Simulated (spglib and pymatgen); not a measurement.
An unreduced description of a crystal follows.

```cif
data_Bi6O20PbV4
_chemical_formula_sum 'Bi6 O20 Pb1 V4'
_space_group_name_H-M_alt 'P 1'
_space_group_IT_number 1
_cell_length_a 14.69961
_cell_length_b 7.25031
_cell_length_c 8.08632
_cell_angle_alpha 67.698
_cell_angle_beta 122.929
_cell_angle_gamma 70.682
loop_
_space_group_symop_operation_xyz
  'x, y, z'
loop_
_atom_site_label
_atom_site_type_symbol
_atom_site_fract_x
_atom_site_fract_y
_atom_site_fract_z
_atom_site_occupancy
Bi1 Bi 0.07316 0.43858 0.35186 1
Bi2 Bi 0.22746 0.42758 0.09056 1
Bi3 Bi 0.47086 0.81828 0.82306 1
Bi4 Bi 0.88046 0.17658 0.32416 1
Bi5 Bi 0.03476 0.16558 0.06286 1
Bi6 Bi 0.63706 0.78588 0.59166 1
O1 O 0.79996 0.28888 0.77256 1
O2 O 0.72216 0.29528 0.35406 1
O3 O 0.40866 0.57898 0.72936 1
O4 O 0.12336 0.79528 0.47756 1
O5 O 0.44976 0.06808 0.51046 1
O6 O 0.18396 0.20468 0.96086 1
O7 O 0.28086 0.68088 0.18636 1
O8 O 0.92046 0.38658 0.10556 1
O9 O 0.30796 0.31528 0.64216 1
O10 O 0.38576 0.30888 0.06066 1
O11 O 0.48306 0.72768 0.33176 1
O12 O 0.69926 0.02518 0.68536 1
O13 O 0.62486 0.87648 0.08296 1
O14 O 0.82706 0.92328 0.22836 1
O15 O 0.24596 0.98668 0.76636 1
O16 O 0.86196 0.61748 0.64836 1
O17 O 0.65816 0.53608 0.90426 1
O18 O 0.98456 0.80888 0.93716 1
O19 O 0.18746 0.21758 0.30916 1
O20 O 0.92396 0.39948 0.45386 1
Pb1 Pb 0.55396 0.30208 0.70736 1
V1 V 0.29626 0.90568 0.05346 1
V2 V 0.81166 0.69848 0.36126 1
V3 V 0.79726 0.10868 0.67736 1
V4 V 0.31066 0.49548 0.73736 1
```

### Question
Determine the space group and list the independent atoms.

### Answer
Triclinic, point group -1, Pearson symbol aP31; the primitive cell holds 31 atoms. Sites, in one of the equivalent choices of origin:

Space group P-1 (No. 2); a = 7.2503 Å, b = 8.0863 Å, c = 9.4760 Å, α = 106.28°, β = 94.12°, γ = 112.30°

```tsv
atom	site	symmetry	x	y	z
V	2i	1	0.0499	0.2733	0.7567
V	2i	1	0.3459	0.3962	0.2577
Bi	2i	1	0.3443	0.1253	0.5192
Bi	2i	1	0.4331	0.8012	0.0831
Bi	2i	1	0.7990	0.2903	0.3265
Pb	1a	-1	0.0000	0.0000	0.0000
O	2i	1	0.1057	0.2479	0.2731
O	2i	1	0.8386	0.4785	0.1682
O	2i	1	0.6618	0.0927	0.1042
O	2i	1	0.5490	0.0317	0.3665
O	2i	1	0.3766	0.6330	0.3080
O	2i	1	0.2328	0.1808	0.7540
O	2i	1	0.5326	0.3765	0.3700
O	2i	1	0.0626	0.7992	0.4306
O	2i	1	0.1316	0.8327	0.1453
O	2i	1	0.3547	0.3047	0.0709
```

Coordinates from mp-1208079 of the Materials Project (computed, not measured). Analysis: spglib and pymatgen, 0.01 Å.
